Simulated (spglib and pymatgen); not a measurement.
```
CELL_PARAMETERS angstrom
     -3.55953     3.71801     4.98315
      3.55953    -3.71801     4.98315
      3.55953     3.71801    -4.98315
ATOMIC_POSITIONS crystal
  Rb 0.11586 0.36586 0.75000
  Rb 0.88414 0.63414 0.25000
  Ni 0.50000 0.00000 0.00000
  Ni 0.50000 0.50000 0.50000
  Ni 0.50000 0.00000 0.50000
  Ni 0.00000 0.00000 0.00000
  F  0.82818 0.06234 0.13966
  F  0.17182 0.93766 0.86034
  F  0.42268 0.68852 0.36034
  F  0.57732 0.31148 0.63966
  F  0.17182 0.31148 0.23416
  F  0.82818 0.68852 0.76584
  F  0.57732 0.93766 0.26584
  F  0.42268 0.06234 0.73416
  F  0.58328 0.33328 0.25000
  F  0.41672 0.66672 0.75000
  F  0.82141 0.07141 0.75000
  F  0.17859 0.92859 0.25000
```

Q: Compute the reciprocal basis b1, b2, b3 (a_i·b_j = 2π δ_ij).

A: rows in 1/Å:
```
0.0000  0.8450  0.6304
0.8826  0.0000  0.6304
0.8826  0.8450  0.0000
```

Zone volume 0.9403 Å⁻³.

Q: How many irreducible k-points remain of a Γ-centred 7×7×7 mesh, with time reversal?

A: 64 of 343.

Coordinates from mp-1179708 of the Materials Project (computed, not measured). By spglib and pymatgen, symprec 0.01 Å.
